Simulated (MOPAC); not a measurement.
The molecule NaO+, multiplicity 3 (lowest of 2S+1 = 1, 3, 5 at CCSD(T)/def2-TZVPP on PBE0 minima; our sources give no spin for the ground state, which may be another).

The constants come from a fifth-degree fit in 1/R (seven points, main isotopes). In def2 and cc sets the state is the lowest found near the PBE0 minimum, followed along R.

The state that AM1 reach isn't checked.

Codes used: MOPAC for AM1 (differences of heats of formation). Values without a source in brackets are computed.

Energies at AM1:

```tsv
R (Å)	E (hartree)
2.342529	0.30284883
2.405500	0.30204114
2.463434	0.30185740
2.528924	0.30213480
2.594414	0.30278808
2.669979	0.30385905
2.758139	0.30536529
```

Problem. With a reduced mass of 9.4324 u, find the minimum, the force constant and the constants.

Solution. A fifth-degree polynomial in 1/R puts the minimum at r_e = 2.4580 Å with force constant 54.1 N/m. Then ω_e = (1/2πc)√(k/μ) = 312 cm⁻¹ and B_e = h/(8π²cμr_e²) = 0.2958 cm⁻¹; the cubic and quartic terms give α_e = 0.0049 and ω_e x_e = 4.7 cm⁻¹.
